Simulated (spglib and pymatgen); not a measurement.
```cif
data_Al4Au4Dy4
_chemical_formula_sum 'Dy4 Al4 Au4'
_space_group_name_H-M_alt 'Pnma'
_space_group_IT_number 62
_space_group_name_Hall '-P 2ac 2n'
_cell_length_a 7.16028
_cell_length_b 4.45015
_cell_length_c 7.74355
_cell_angle_alpha 90.000
_cell_angle_beta 90.000
_cell_angle_gamma 90.000
loop_
_atom_site_label
_atom_site_type_symbol
_atom_site_symmetry_multiplicity
_atom_site_Wyckoff_symbol
_atom_site_fract_x
_atom_site_fract_y
_atom_site_fract_z
_atom_site_occupancy
Dy1 Dy 4 c 0.00772 0.25000 0.69913 1
Al1 Al 4 c 0.17517 0.25000 0.07792 1
Au1 Au 4 c 0.28661 0.25000 0.40616 1
```

Task: List the strongest reflections for Ag Kα radiation (λ = 0.560885 Å).

Result: Simulated powder pattern, Ag Kα, λ = 0.560885 Å (kinematic, ideal powder, no thermal factors, no anomalous dispersion; the 30 strongest lines at most, above 1 %, up to 2θ = 30°):

| 2θ (°) | I/Imax (%) | hkl |
|---|---|---|
| 9.45 | 33 | (102) |
| 9.47 | 55 | (111) |
| 11.90 | 35 | (112) |
| 12.25 | 32 | (202) |
| 12.27 | 100 | (211) |
| 13.26 | 9.5 | (103) |
| 14.13 | 17 | (301) |
| 14.43 | 48 | (013) |
| 14.48 | 36 | (020) |
| 15.87 | 8.8 | (302) |
| 15.88 | 10 | (311) |
| 17.03 | 6.0 | (213) |
| 17.32 | 14 | (122) |
| 18.03 | 9.9 | (400) |
| 18.42 | 6.0 | (303) |
| 18.73 | 6.1 | (114) |
| 18.96 | 7.5 | (204) |
| 19.01 | 20 | (222) |
| 19.69 | 6.5 | (123) |
| 20.28 | 12 | (321) |
| 21.35 | 7.7 | (105) |
| 21.55 | 7.6 | (322) |
| 22.57 | 7.7 | (115) |
| 22.71 | 20 | (314) |
| 23.17 | 11 | (413) |
| 23.20 | 9.6 | (420) |
| 23.94 | 7.6 | (224) |
| 23.99 | 16 | (231) |
| 25.19 | 26 | (512)+(033) |
| 25.90 | 8.6 | (125) |

The structure is the DFT-relaxed one (GGA, GGA+U or r2SCAN) of Materials Project entry mp-1102191. By spglib and pymatgen, symprec 0.01 Å.
